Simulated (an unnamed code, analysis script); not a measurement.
# Linear Ir chain, spacing 3.025 Å: exchange couplings from spin spirals, by hand

Solve by hand for the leading couplings of a linear Ir chain, spacing 3.025 Å from a few spiral energies, and test them on the rest.

Calculated with the unnamed code; PBE with U = 2 eV on Ir d, PAW (library files).

## (1) Set-up

The cell holds 1 atom: 1 Ir. Its edges and angles: a = 12.000 Å, b = 12.000 Å, c = 3.025 Å, α = 90.0°, β = 90.0°, γ = 90.0°. An idealised lattice of chosen spacing, in vacuum. Vacuum lies along a and b. The structure's axis is c.

## (2) One of the runs

Input file input.yaml:

```yaml
crystal:
  lattice:
    - [12.0, 0.0, 0.0]
    - [0.0, 12.0, 0.0]
    - [0.0, 0.0, 3.025]
  atoms:
    - { symbol: Ir, position: [0.5, 0.5, 0.0], spin: 2.12, spin_axis: [1.0, 0.0, 0.0] }
kpoints:
  mp_grid: { grid: [1, 1, 36] }
hamiltonian:
  xc: pbe
  hubbard: { sites: [{ species: Ir, l: d, u_eff: 2.0 }] }
scf:
  occupations: { method: cold, width: 0.1 }
  max_iter: 120
  convergence: { dr2_threshold: 1.0e-08 }
basis:
  ecutwfc: 420.0
magnetization:
  noncollinear: true
  spin_spiral: { q: [0.0, 0.0, 0.38888889] }
checkpoint:
  read: start
```

On the command line:

```sh
dft run input.yaml --threads 2 --pin off --max-ram 5120MiB --backend cpu --events-out ev --progress --plain --runs-dir out
```

Numbers of over 12 decimals in the logs are rounded to 6 here.

The log of the run:

```text
[...]
E_hubbard    = 0.327213  (on-site DFT+U / exact-exchange correction)
  E_vhub       = -7.125592  (the Hubbard potential's part of the band-sum identity)
  E_paw        = -9225.096445  (= ΣΔE_a)
  E_vpaw       = -234.300696  (= ΣTr[D̂ρ^β])
  E_aug_tail   = 0.000063  (compensation charges beyond the density's cutoff)
  E_ewald      = -66.678723
  E_smearing   = 0.000629  (= −TS)
  E_closure    = -0.000000  (closes the sum)
  Σ components = -11929.124954   (vs F -11929.124954, Δ=0.00e0)
[key lines of the parts left out:]
SCF converged after 29 iterations
Magnetization: |M| = 2.0210 μB,  M = (+2.0210, -0.0000, -0.0000) μB
Free energy (F): -11929.124954 eV
Fermi energy:    -4.758066 eV
```

The job ended after 4.2 min (2 threads of Arm Neoverse N1, shared host; peak memory 1.6 GiB).

## (3) The energies

All runs are this input with another q; energies count from q = 0, for the one Ir atom of the cell, with the moments at 90° to the axis. The moment in the atom's sphere stays within 9 % of 2.08 μB.

| q (reciprocal lattice) | E(q) − E(0) (meV) |
| --- | --- |
| (0, 0, 0.056) | ? |
| (0, 0, 0.111) | 12.86 |
| (0, 0, 0.167) | 26.89 |
| (0, 0, 0.222) | 46.82 |
| (0, 0, 0.278) | 68.63 |
| (0, 0, 0.333) | 77.89 |
| (0, 0, 0.389) | 73.22 |

Wanted: the energy at q = (0, 0, 0.056).

## (4) The model

With E = −Σ J_ij e_i·e_j over ordered pairs of unit vectors, a spiral of cone angle θ has e_i·e_j = cos²θ + sin²θ cos(2π q·n) for atoms a lattice vector n apart. So E(q) − E(0) = sin²θ Σ_shells J_s c_s(q), with c_s(q) = Σ_n [1 − cos(2π q·n)] over the vectors of shell s; here sin²θ = 1.

The nearest 2 shells of Ir: 2 atoms at 3.02 Å and 2 atoms at 6.05 Å.

| q | c_1 | c_2 |
| --- | --- | --- |
| (0, 0, 0.056) | 0.121 | 0.468 |
| (0, 0, 0.111) | 0.468 | 1.653 |
| (0, 0, 0.167) | 1 | 3 |
| (0, 0, 0.222) | 1.653 | 3.879 |
| (0, 0, 0.278) | 2.347 | 3.879 |
| (0, 0, 0.333) | 3 | 3 |
| (0, 0, 0.389) | 3.532 | 1.653 |

## (5) Solving for the couplings

2 wavevectors fix 2 couplings:

- 1.653 J_1 + 3.879 J_2 = 46.82 meV, at q = (0, 0, 0.222)
- 3.532 J_1 + 1.653 J_2 = 73.22 meV, at q = (0, 0, 0.389)

The solution is J_1 = 18.8 meV and J_2 = 4.04 meV. The other points test it:

| q | from the model (meV) | computed (meV) |
| --- | --- | --- |
| (0, 0, 0.111) | 15.50 | 12.86 |
| (0, 0, 0.167) | 30.97 | 26.89 |
| (0, 0, 0.278) | 59.90 | 68.63 |
| (0, 0, 0.333) | 68.64 | 77.89 |

At the withheld point, 0.121 × (18.8) + 0.468 × (4.04) = 4.16 meV.

## (6) An ordering temperature

In mean field, classical unit spins order at k_BT = (2/3) J(q*), where J(q) = J(0) − Σ J_s c_s(q) and q* makes it largest. Here J(0) = 2 × (18.8) + 2 × (4.04) = 45.8 meV. No wavevector on a grid of twelfths raises it, so q* = 0. T = 2 × 45.76 / (3 × 0.08617) = 354 K.

## (7) Summary of results

```json
{"predicted at the withheld point": "4.16 meV", "computed there": "5.82 meV", "J_1": "18.8 meV", "J_2": "4.04 meV", "mean-field temperature by hand": "354 K"}
```

In words: The model predicts 4.16 meV at the withheld point, and the run gave 5.82 meV, a miss of 2.1 % of the energy range. The points that fix the couplings were chosen among well-conditioned sets, weighing the miss at the visible test points against simple coefficients; there 2 shells miss by up to 9.2 meV, 12 % of the range. That is too much: this solution does not describe the spirals, and its couplings and temperature are no more than a scale. A least-squares fit of 2 shells to the points with a result (2 of the path's points have none), r.m.s. miss 4.3 meV, gives J_1 = 20.4 and J_2 = 3.93 meV and 376 K. In a sheet or chain isotropic couplings give no order above 0 K, so this temperature is only a scale. No spin–orbit coupling is included. The state has partly filled levels, and there a U can create or enlarge moments. The cell was taken as built, with atoms unrelaxed.

[Logs and program files are shortened in this print: banners, set-up blocks, solver, clock and traceback lines can be left out without a mark of their own.]

[Logs are printed without paths, hosts, clocks, repeated set-up lines and the standing remarks that a program may print on its own settings, such as how far it seeks lower states.]

[Hosts, paths, dates, database ids (printed as entryN), source tags and the programs' standing remarks are cut or masked in the printed files.]
